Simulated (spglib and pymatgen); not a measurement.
**KSbCl6 structure problem**

The cell below is in an arbitrary setting: basis, origin, orientation and order of atoms are not standard.

```
CELL_PARAMETERS angstrom
      6.01581    -3.17234     0.00000
      6.01581     3.17234     0.00000
     -2.09053    -6.34467    11.76290
ATOMIC_POSITIONS crystal
  Cl 0.65464 0.97537 0.58772
  Cl 0.97332 0.65669 0.08772
  Cl 0.52127 0.35428 0.86607
  Cl 0.42700 0.31413 0.22069
  Cl 0.67943 0.51736 0.64279
  Cl 0.77370 0.55751 0.28817
  Cl 0.04614 0.69499 0.72069
  Cl 0.54606 0.89627 0.92114
  Cl 0.15456 0.17665 0.78817
  Cl 0.40517 0.79162 0.14279
  Cl 0.22738 0.21495 0.42114
  Cl 0.79553 0.08002 0.36607
  K  0.26804 0.76813 0.50443
  K  0.93266 0.10351 0.00443
  Sb 0.60035 0.93582 0.75443
  Sb 0.60035 0.93582 0.25443
```

Problem. Determine the space group and list the independent atoms.

Solution. Monoclinic, point group 2/m, Pearson symbol mS32; the primitive cell holds 16 atoms. Sites, in one of the equivalent choices of origin:

Space group C2/c (No. 15); a = 12.0316 Å, b = 6.3447 Å, c = 11.9472 Å, α = γ = 90.00°, β = 100.08°

| atom | site | symmetry | x | y | z |
|---|---|---|---|---|---|
| K | 4e | 2 | 0.0000 | 0.0823 | 0.2500 |
| Sb | 4c | -1 | 0.2500 | 0.2500 | 0.0000 |
| Cl | 8f | 1 | 0.4197 | 0.1129 | 0.1116 |
| Cl | 8f | 1 | 0.2031 | 0.4093 | 0.1667 |
| Cl | 8f | 1 | 0.1475 | 0.0596 | 0.5337 |

Coordinates from mp-1211377 of the Materials Project (computed, not measured). Worked out with spglib and pymatgen to 0.01 Å.
